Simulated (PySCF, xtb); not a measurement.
C2H3BO3, SMILES OB1OCC1=O. Atoms are numbered in the order given.

```xyz
9

O     -1.3133     1.6150     0.0000
C     -0.4240     0.8037     0.0000
C      1.1218     0.9379     0.0000
O      1.2767    -0.5157     0.0000
B     -0.0731    -0.7878     0.0000
O     -0.6313    -2.0121     0.0000
H      1.5599     1.3900     0.9047
H      1.5599     1.3900    -0.9047
H     -1.5987    -1.9891     0.0000
```

Geometry optimised at TPSSh-D3(BJ)/def2-SVP. This is a generated structure with no PubChem entry under its InChIKey; it may be hypothetical. One conformer was computed; it need not be the lowest.

Calculation: C-PCM-M06-2X/def2-SVP (PySCF).

The values are the electrostatic part of the solvation free energy, E(continuum) − E(gas) at the gas-phase geometry, in a cavity of scaled van der Waals radii (PySCF's table); cavitation and dispersion terms are not included. In vacuum the orbital gap is 7.83 eV. The dipole moment in vacuum is 0.49 D.

Question: Estimate the values in water (ε = 78.36), diethylether (ε = 4.24), acetonitrile (ε = 35.69). (An estimate is asked for; the answer gives what the named calculation found.)

Answer: 
| solvent | ε | ΔG(elec) (kcal/mol) | dipole (D) | gap (eV) |
|---|---|---|---|---|
| water | 78.36 | -8.7 | 0.49 | 7.88 |
| diethylether | 4.24 | -6.5 | 0.50 | 7.87 |
| acetonitrile | 35.69 | -8.5 | 0.49 | 7.88 |

For comparison, GFN2-xTB/ALPB(water) (xtb, at the GFN2-xTB geometry, all terms of that model) gives -6.9 kcal/mol.
